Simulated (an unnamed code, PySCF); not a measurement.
Isomers of C2H2Cl2: 1 is C(/Cl)=C/Cl, 2 is Cl/C=C/Cl; one conformer of each (the lowest of an xTB search), B3LYP-D3(BJ)/def2-TZVP minima.
Isomer 1 (charge 0, multiplicity 1, Z-matrix in Å and degrees):
```
C
C 1 1.3247
H 2 1.0801 1 120.58
H 1 1.0801 2 120.58 3 0.00
Cl 1 1.7206 4 114.38 2 180.00
Cl 2 1.7206 3 114.38 1 -180.00
```
Isomer 2 (charge 0, multiplicity 1):
```csv
atom,x (Å),y (Å),z (Å)
Cl,2.1150,0.4004,-0.0004
C,0.5580,-0.3546,0.0012
C,-0.5580,0.3546,-0.0012
Cl,-2.1150,-0.4004,0.0005
H,0.5821,-1.4338,0.0044
H,-0.5821,1.4338,-0.0045
```

No zero-point or thermal terms.

Cores are frozen in the correlated methods. Rows in 6-31G* carry no dispersion term and start afresh at each structure (6-31G* with six Cartesian d functions). MP2/6-31G* freezes PySCF's default core.

Codes used: unnamed code (Gaussian basis) for Hartree–Fock, density functionals and correlated methods; PySCF for 6-31G* rows. Values without a source in brackets are computed.

### Question
What is the computed electronic energy of isomer 2 less that of isomer 1 (M06-2X/6-31G*)?

### Answer
0.6 kcal/mol

The unnamed code is a program for electronic structure.
